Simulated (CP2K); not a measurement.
Worked example: self-consistent single point of Pt₃Ti (P1, 4 atoms in the cell) in CP2K.

Method: CP2K with PBE, GPW, TZVP-MOLOPT-SR-GTH basis, GTH-PBE potentials (GTH_POTENTIALS).

The change in words: atoms moved at random. Reference geometry:
```
Pt3Ti
1.0
    3.92000     0.00000     0.00000
    0.00000     3.92000     0.00000
    0.00000     0.00000     3.92000
Ti Pt
1 3
Direct
  0.00000   0.00000   0.00000
  0.00000   0.50000   0.50000
  0.50000   0.00000   0.50000
  0.50000   0.50000   0.00000
```

Reference input (self-consistent single point, DFT PBE, GPW, TZVP-MOLOPT-SR-GTH basis, GTH-PBE potentials (GTH_POTENTIALS)): CUTOFF = 600 Ry; REL_CUTOFF = 40 Ry; SMEAR/METHOD = FERMI_DIRAC; ELECTRONIC_TEMPERATURE = 1160.45 K; KPOINTS/SCHEME = MONKHORST-PACK 6 6 6; GAMMA_CENTERED = T; XC_FUNCTIONAL = PBE; Ti/BASIS_SET = TZVP-MOLOPT-SR-GTH; Ti/POTENTIAL = GTH-PBE-q12; Pt/BASIS_SET = TZVP-MOLOPT-SR-GTH; Pt/POTENTIAL = GTH-PBE-q18; METHOD = GPW. This run's input differs from it in these lines:

```diff
@@ -70,6 +70,6 @@
     &COORD
-      Ti       0.00000000     0.00000000     0.00000000
-      Pt       0.00000000     1.96000000     1.96000000
-      Pt       1.96000000     0.00000000     1.96000000
-      Pt       1.96000000     1.96000000     0.00000000
+      Ti      -0.03929800     0.06383720    -0.02598960
+      Pt       0.03732624     1.93326168     2.00486832
+      Pt       2.01408424    -0.01817704     1.92202696
+      Pt       1.90788360     1.94107424     0.01909432
     &END COORD
```

Output, abridged:

```
 SCF WAVEFUNCTION OPTIMIZATION

  Step     Update method      Time    Convergence         Total energy    Change
     1 NoMix/Diag. 0.20E+00      -     2.52792663      -420.1959978486 -4.20E+02
     2 Broy./Diag. 0.20E+00      -     0.27272841      -423.1175221259 -2.92E+00
     3 Broy./Diag. 0.20E+00      -     0.04618246      -421.6927449440  1.42E+00
     4 Broy./Diag. 0.20E+00      -     0.07808827      -420.1159328503  1.58E+00
     5 Broy./Diag. 0.20E+00      -     0.07491626      -418.6721671988  1.44E+00
     6 Broy./Diag. 0.20E+00      -     0.03789405      -418.9140286631 -2.42E-01
   [... 5 lines left out ...]
    12 Broy./Diag. 0.20E+00      -     0.00003232      -418.9001810513 -1.07E-04
    13 Broy./Diag. 0.20E+00      -     0.00001976      -418.9000975575  8.35E-05
    14 Broy./Diag. 0.20E+00      -     0.00000579      -418.9001554933 -5.79E-05
    15 Broy./Diag. 0.20E+00      -     0.00000055      -418.9001438857  1.16E-05
  *** SCF run converged in    15 steps ***

  Overlap energy of the core charge distribution:               0.00000000013816
  Self energy of the core charge distribution:               -655.29135419641511
  Core Hamiltonian energy:                                    149.04087380777364
  Hartree energy:                                             129.91369750499962
  Exchange-correlation energy:                                -42.56121611077276
  Electronic entropic energy:                                  -0.00214488367161
  Fermi energy:                                                 0.58327722786988

  Total energy:                                              -418.90014388571097
  Total energy (extrapolated to T->0):                       -418.89907144387519

                     Mulliken Population Analysis

   [... lines left out ...]

 STRESS| Analytical stress tensor [bar]
 STRESS|                        x                   y                   z
 STRESS|      x        6.17737533524E+04   2.11589219040E+02   5.53311552188E+03
 STRESS|      y        2.11589219040E+02   5.65426071054E+04  -3.28027787929E+03
 STRESS|      z        5.53311552188E+03  -3.28027787929E+03   6.69776690740E+04
 STRESS| 1/3 Trace                                             6.17646765106E+04
```

The run converged in 15 iterations. Against the reference run the free energy rises by 19.8 meV/atom, the pressure goes from 5.08 to 6.18 GPa and the largest force goes from 0.000 to 0.745 eV/Å.

The starting cell has typed, rounded lattice constants, without a prior relaxation at this level. For this run, on top of that: atoms moved at random. Spin polarisation is off. Values carry the incompleteness of an atom-centred basis. With a pressure of about 6 GPa the cell is away from its equilibrium volume at this level.

Cost on one core of a shared machine: roughly 60 s.
